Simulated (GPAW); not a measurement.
GPAW 25.7.0, DFT, PBE, plane waves, PAW datasets of gpaw-data 1.0.1: MgS, atoms displaced (from the phase in space group 225, mp-1315), 2 atoms. Basis and mesh were picked for this test and aren't claimed converged.

```json
{
  "cell": "3.68, 3.68, 3.68 Å; 60, 60, 60°",
  "distance_to_the_nearest_atom": "2.58 to 2.58 Å",
  "task": "scf",
  "mode.name": "pw",
  "mode.ecut": "500 eV",
  "xc": "PBE",
  "k mesh": "6×6×6",
  "kpts.gamma": "true",
  "occupations.name": "fermi-dirac",
  "occupations.width": "0.02 eV",
  "convergence.density (electrons an electron)": "1e-05",
  "maxiter": "150",
  "parallel.kpt": "2",
  "parallel.band": "1",
  "parallel.domain": "1",
  "parallel.sl_auto": "false",
  "parallel.augment_grids": "true",
  "eigensolver.name": "dav (default)",
  "eigensolver.niter": "2 (default)",
  "mixer.method": "separate (default)",
  "convergence.eigenstates (eV² an electron)": "4e-08 (default)",
  "convergence.energy (eV an electron)": "0.0005 (default)",
  "k-points after symmetry": "112",
  "bands": "12",
  "electrons": "16",
  "plane_waves": "934",
  "coarse_grid": "20*20*20",
  "symmetry_operations": "1"
}
```

One run each.

All on 2 ranks. Base settings, kept where nothing else is said: mixer.beta = 0.05 (default), mixer.nmaxold = 5 (default), mixer.weight = 50 (default), mixer.backend = pulay (default). The settings tried:
- mixer.beta = 0.1, mixer.nmaxold = 10
- mixer.beta = 0.2, mixer.backend = broyden
- the base settings
- mixer.beta = 0.4, mixer.nmaxold = 8, mixer.backend = broyden
- mixer.beta = 0.2
- mixer.beta = 0.1
- mixer.nmaxold = 16, mixer.weight = 100
- mixer.beta = 0.4, mixer.nmaxold = 8, mixer.weight = 1
- mixer.backend = fft
- mixer.beta = 0.1, mixer.nmaxold = 1
- mixer.beta = 0.02, mixer.weight = 100
- mixer.beta = 0.2, mixer.nmaxold = 8, mixer.weight = 10
- mixer.backend = broyden
- mixer.beta = 0.1, mixer.nmaxold = 3, mixer.weight = 1

**Question.** Name the extremes by SCF iterations: fewest, most, and any that don't converge.

**Answer.** Fewest SCF iterations, with those close behind: mixer.beta = 0.4, mixer.nmaxold = 8, mixer.weight = 1 (10); mixer.beta = 0.4, mixer.nmaxold = 8, mixer.backend = broyden (11); mixer.beta = 0.2 (12); mixer.beta = 0.1 (13); mixer.beta = 0.2, mixer.nmaxold = 8, mixer.weight = 10 (13). Most among those that reach the base run's result: mixer.beta = 0.1, mixer.nmaxold = 1 (87). All converged.

```json
[
 {"setting": "mixer.beta = 0.4, mixer.nmaxold = 8, mixer.weight = 1", "SCF iterations": "10", "end": "converged"},
 {"setting": "mixer.beta = 0.4, mixer.nmaxold = 8, mixer.backend = broyden", "SCF iterations": "11", "end": "converged"},
 {"setting": "mixer.beta = 0.2", "SCF iterations": "12", "end": "converged"},
 {"setting": "mixer.beta = 0.1", "SCF iterations": "13", "end": "converged"},
 {"setting": "mixer.beta = 0.2, mixer.nmaxold = 8, mixer.weight = 10", "SCF iterations": "13", "end": "converged"},
 {"setting": "mixer.beta = 0.1, mixer.nmaxold = 10", "SCF iterations": "15", "end": "converged"},
 {"setting": "mixer.beta = 0.2, mixer.backend = broyden", "SCF iterations": "15", "end": "converged"},
 {"setting": "mixer.nmaxold = 16, mixer.weight = 100", "SCF iterations": "16", "end": "converged"},
 {"setting": "mixer.beta = 0.1, mixer.nmaxold = 3, mixer.weight = 1", "SCF iterations": "18", "end": "converged"},
 {"setting": "mixer.backend = broyden", "SCF iterations": "23", "end": "converged"},
 {"setting": "mixer.backend = fft", "SCF iterations": "23", "end": "converged"},
 {"setting": "the base settings", "SCF iterations": "24", "end": "converged"},
 {"setting": "mixer.beta = 0.02, mixer.weight = 100", "SCF iterations": "30", "end": "converged"},
 {"setting": "mixer.beta = 0.1, mixer.nmaxold = 1", "SCF iterations": "87", "end": "converged"}
]
```
